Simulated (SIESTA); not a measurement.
Band structure of CdPd (P1, 2 atoms in the cell).

```yaml
crystal:
  lattice:
    - [3.03726, 0.00000, 0.00000]
    - [0.00000, 3.03726, 0.00000]
    - [0.00000, 0.00000, 3.69349]
  atoms:
    - { symbol: Cd, position: [0.98910, 0.00840, 0.99958] }
    - { symbol: Pd, position: [0.51090, 0.49160, 0.50042] }
```

Computed with SIESTA with LDA PW92, numerical atomic orbitals DZP, PseudoDojo LDA standard norm-conserving potentials (rewritten from UPF to PSML).

Settings: XC.functional = LDA; XC.authors = PW92; potentials = PseudoDojo LDA standard; PAO.BasisSize = DZP; PAO.EnergyShift = 0.01 Ry; MeshCutoff = 350 Ry; kgrid.MonkhorstPack = 9 9 8; OccupationFunction = FD; ElectronicTemperature = 1160.45 K; MaxSCFIterations = 150; SCF.Mixer.Method = Pulay; SCF.Mixer.Weight = 0.2; SCF.Mixer.History = 6; SCF.DM.Tolerance = 1.0E-05.

The starting cell comes from a database of computed structures (which also holds hypothetical and non-ambient phases and stackings), without a prior relaxation at this level. Its atoms were displaced at random from the sites of space group no. 123. Spin polarisation is off. Values carry the incompleteness of an atom-centred basis.

Levels in eV from the Fermi level, bands 16 to 21:
| point | 16 | 17 | 18 | 19 | 20 | 21 |
|---|---|---|---|---|---|---|
| Γ | -3.15 | -1.80 | -1.80 | -1.49 | 2.92 | 9.16 |
| X | -3.41 | -3.41 | -2.43 | -2.00 | 0.18 | 10.15 |
| M | -2.23 | -2.23 | -0.90 | 0.05 | 0.07 | 5.07 |
| Z | -3.73 | -2.41 | -2.41 | -1.82 | -1.57 | 13.48 |
| R | -2.00 | -1.83 | -1.55 | -1.36 | -0.64 | 3.00 |
| A | -4.05 | -1.71 | -0.89 | 4.47 | 5.47 | 5.55 |

Bands cross the Fermi level along this path, so the cell is metallic at this level.

Higher empty bands are left out: an atom-centred basis made for the valence describes them poorly.
